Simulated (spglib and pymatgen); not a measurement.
TmFe₂SiC: orthorhombic, a = 3.6892 Å, b = 10.4253 Å, c = 6.7295 Å, α = 90.00°, β = 90.00°, γ = 90.00°.

### Question
Give the spacings of the planes (2 -1 3) and (1 0 -1) and the angle between them.

### Answer
d(2 -1 3) = 1.412 Å, d(1 0 -1) = 3.235 Å, angle between normals 68.4°; both lie in the zone [151].

### Question
Give the spacings of the planes (-2 1 1) and (201) and the angle between them.

### Answer
d(-2 1 1) = 1.754 Å, d(201) = 1.779 Å, angle between normals 148.0°; both lie in the zone [1 4 -2].

### Question
Compute d for (111) and (3 1 -1) and their interplanar angle.

### Answer
d(111) = 3.090 Å, d(3 1 -1) = 1.202 Å, angle between normals 39.6°; both lie in the zone [-1 2 -1].

Structure: Materials Project mp-1205538, relaxed with DFT. (spglib and pymatgen; tolerance 0.01 Å.)
